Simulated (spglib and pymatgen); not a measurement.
An unreduced description of a crystal follows.

```xyz
19
Lattice="-3.7999 -5.1463 -0.4951 8.3931 0.6740 0.7588 3.3395 3.8283 6.7576" Properties=species:S:1:pos:R:3 pbc="T T T"
Fe     4.2936     1.9359     6.7193
Fe     8.4901     2.2729     7.0988
Fe     4.5825     0.8576     4.5433
Fe     3.9066    -1.5815     4.6759
Fe     0.6652    -0.8140     2.1378
Fe     8.2741    -0.1650     7.0034
Fe     4.9063    -0.4355     6.6989
Fe     1.3939    -1.7833     4.4487
Fe     4.8727    -0.4761     2.5182
Fe     7.1027    -0.7154     1.5517
Fe     2.6239     0.0218     3.3405
Fe     8.7681     1.1937     4.9217
Fe     6.5381     1.4330     5.8881
Fe     5.9344    -2.8472     2.2688
Fe     0.0539    -3.3194     1.7372
Ga     2.8883    -0.4439     0.8295
Ga     2.3594     0.4875     5.8515
Y      6.8713    -1.3117     4.6411
Y      2.9697    -3.1171     2.3036
```

Reduce this cell to its standard setting and name the space group.

Trigonal, point group -3m, Pearson symbol hR19; the primitive cell holds 19 atoms. Sites, in one of the equivalent choices of origin:

Space group R-3m, hexagonal axes (No. 166); a = b = 8.454 Å, c = 12.494 Å, α = β = 90.00°, γ = 120.00°

```tsv
atom	site	symmetry	x	y	z
Y	6c	3m	0.0000	0.0000	0.3473
Ga	6c	3m	0.0000	0.0000	0.1028
Fe	9d	.2/m	0.5000	0.5000	0.5000
Fe	18f	.2	0.0000	0.2994	0.0000
Fe	18h	.m	0.0009	0.5004	0.1588
```

Structure: Materials Project mp-1188725, relaxed with DFT. (spglib and pymatgen; tolerance 0.01 Å.)
